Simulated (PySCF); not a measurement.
Gas-phase reaction: 3 GaBr + Cl2 = GaBr3 + 2 GaCl

Energies from PySCF (xtb for GFN2), thermal terms from the rigid-rotor harmonic-oscillator model, ideal gas at 1 bar. † marks an energy on the PBE0/def2-TZVP geometry and frequencies; other levels use their own. 6-31G* has spherical d functions here. All species are closed-shell singlets. B3LYP is the form with VWN-RPA correlation. Br, Ga: all electrons, no relativistic terms. The harmonic model lacks anharmonicity and excited electronic states, which grow with temperature; levels with a mode under 35 cm⁻¹ are left out. Soft modes under 120 cm⁻¹ make the harmonic entropy rough for GaBr3.

ΔH° and ΔS° at 298 K: B3LYP/6-31G* -346 kJ, -137 J/K; B3LYP/def2-TZVP† -342 kJ, -137 J/K; GFN2-xTB -310 kJ, -131 J/K; HF/6-31G* -405 kJ, -140 J/K; ωB97M-V/def2-TZVP† -378 kJ, -137 J/K; ωB97X-V/def2-TZVP† -397 kJ, -137 J/K.

### Question
With the heat capacities included, give log10 K (1 bar) at 600, 1000, 1200, 1600, 1800 K from B3LYP/6-31G*, B3LYP/def2-TZVP†, GFN2-xTB, HF/6-31G*, ωB97M-V/def2-TZVP†, ωB97X-V/def2-TZVP†.

### Answer
```
T (K)  B3LYP/6-31G*  B3LYP/def2-TZVP†  GFN2-xTB  HF/6-31G*  ωB97M-V/def2-TZVP†  ωB97X-V/def2-TZVP†
-----  ------------  ----------------  --------  ---------  ------------------  ------------------
600            23.1              22.7      20.2       28.0                25.8                27.5
1000           11.1              10.9       9.5       14.0                12.8                13.8
1200            8.2               8.0       6.9       10.6                 9.5                10.4
1600            4.5               4.3       3.6        6.3                 5.5                 6.2
1800            3.3               3.1       2.5        4.8                 4.2                 4.8
```
